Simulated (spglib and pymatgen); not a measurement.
An unreduced description of a crystal follows.

```yaml
crystal:
  lattice:
    - [5.75985, 5.05209, -3.92949]
    - [-4.66815, -18.36837, 0.01094]
    - [-2.74982, -5.82281, -5.71610]
  atoms:
    - { symbol: Ni, position: [0.28116, 0.09202, 0.39314] }
    - { symbol: Ni, position: [0.28116, 0.60602, 0.39314] }
    - { symbol: O, position: [0.77716, 0.04612, 0.64304] }
    - { symbol: O, position: [0.03136, 0.46732, 0.72594] }
    - { symbol: O, position: [0.29996, 0.26662, 0.07894] }
    - { symbol: O, position: [0.26236, 0.43142, 0.70734] }
    - { symbol: O, position: [0.59306, 0.04722, 0.32094] }
    - { symbol: O, position: [0.02706, 0.14792, 0.89714] }
    - { symbol: O, position: [0.53526, 0.55012, 0.88914] }
    - { symbol: O, position: [0.53096, 0.23072, 0.06034] }
    - { symbol: O, position: [0.94836, 0.89792, 0.47614] }
    - { symbol: O, position: [0.52086, 0.96272, 0.08124] }
    - { symbol: O, position: [0.28116, 0.26252, 0.39314] }
    - { symbol: O, position: [0.53106, 0.29602, 0.64724] }
    - { symbol: O, position: [0.98576, 0.45022, 0.37434] }
    - { symbol: O, position: [0.96696, 0.95242, 0.68854] }
    - { symbol: O, position: [0.57656, 0.24782, 0.41194] }
    - { symbol: O, position: [0.61396, 0.80012, 0.31014] }
    - { symbol: O, position: [0.19816, 0.71712, 0.14334] }
    - { symbol: O, position: [0.36416, 0.98092, 0.64294] }
    - { symbol: O, position: [0.03126, 0.40202, 0.13904] }
    - { symbol: O, position: [0.35336, 0.72302, 0.63284] }
    - { symbol: O, position: [0.28116, 0.43552, 0.39314] }
    - { symbol: O, position: [0.20896, 0.97502, 0.15344] }
    - { symbol: O, position: [0.96926, 0.65082, 0.46534] }
    - { symbol: O, position: [0.04146, 0.73532, 0.70504] }
    - { symbol: O, position: [0.59536, 0.74562, 0.09774] }
    - { symbol: O, position: [0.78516, 0.65192, 0.14324] }
    - { symbol: Te, position: [0.20596, 0.33562, 0.07314] }
    - { symbol: Te, position: [0.58046, 0.17442, 0.98824] }
    - { symbol: Te, position: [0.88596, 0.28722, 0.46834] }
    - { symbol: Te, position: [0.68606, 0.92852, 0.28754] }
    - { symbol: Te, position: [0.38676, 0.87512, 0.69244] }
    - { symbol: Te, position: [0.98186, 0.52362, 0.79804] }
    - { symbol: Te, position: [0.60116, 0.68242, 0.99794] }
    - { symbol: Te, position: [0.67636, 0.41082, 0.31794] }
    - { symbol: Te, position: [0.17556, 0.82292, 0.09384] }
    - { symbol: Te, position: [0.35636, 0.36242, 0.71314] }
    - { symbol: Te, position: [0.96116, 0.01562, 0.78834] }
    - { symbol: Te, position: [0.87626, 0.76952, 0.49874] }
```

Find the space group, the conventional cell and the occupied Wyckoff positions.

Trigonal, point group -3, Pearson symbol hR40; the primitive cell holds 40 atoms. Sites, in one of the equivalent choices of origin:

Space group R-3, hexagonal axes (No. 148); a = b = 10.1337 Å, c = 18.9523 Å, α = β = 90.00°, γ = 120.00°

```
atom  site  symmetry       x       y       z
----  ----  --------  ------  ------  ------
Ni      6c        3.  0.0000  0.0000  0.2430
Te     18f         1  0.0949  0.5099  0.0717
Te     18f         1  0.2347  0.1702  0.0907
O      18f         1  0.1110  0.2032  0.3066
O      18f         1  0.1942  0.1386  0.1875
O       6c        3.  0.0000  0.0000  0.4135
O      18f         1  0.0806  0.4154  0.2183
O      18f         1  0.0558  0.1839  0.0702
```

Coordinates from mp-1196304 of the Materials Project (computed, not measured). Worked out with spglib and pymatgen to 0.01 Å.
